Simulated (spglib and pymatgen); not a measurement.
## LaSiRu structure problem

Space group P4/nmm, origin choice 1 (No. 129); a = 4.2469 Å, b = 4.2469 Å, c = 7.1899 Å, α = 90.00°, β = 90.00°, γ = 90.00°

| atom | site | symmetry | x | y | z |
|---|---|---|---|---|---|
| La | 2c | 4mm | 0.0000 | 0.5000 | 0.3134 |
| Si | 2c | 4mm | 0.5000 | 0.0000 | 0.1627 |
| Ru | 2a | -4m2 | 0.0000 | 0.0000 | 0.0000 |

Problem. Which reflections appear in the electron diffraction pattern down [101]?

Solution. one of each Friedel pair, out to 0.95 1/Å (kinematic intensities, thin crystal, no double diffraction; above 0.5 % of the strongest):

```
hkl      g (1/Å)  d (Å)  I (%)
-------  -------  -----  -----
1 0 -1     0.273  3.657     20
1 1 -1     0.361  2.771     31
1 -1 -1    0.361  2.771     31
020        0.471  2.123    100
1 2 -1     0.545  1.836    6.7
1 -2 -1    0.545  1.836    6.7
2 1 -2     0.595  1.679     14
2 -1 -2    0.595  1.679     14
1 3 -1     0.757  1.320    8.5
1 -3 -1    0.757  1.320    8.5
3 0 -3     0.820  1.219    1.0
2 3 -2     0.893  1.119    5.0
2 -3 -2    0.893  1.119    5.0
040        0.942  1.062     20
3 2 -3     0.946  1.057    0.7
3 -2 -3    0.946  1.057    0.7
```

Coordinates from mp-4579 of the Materials Project (computed, not measured). Analysis: spglib and pymatgen, 0.01 Å.
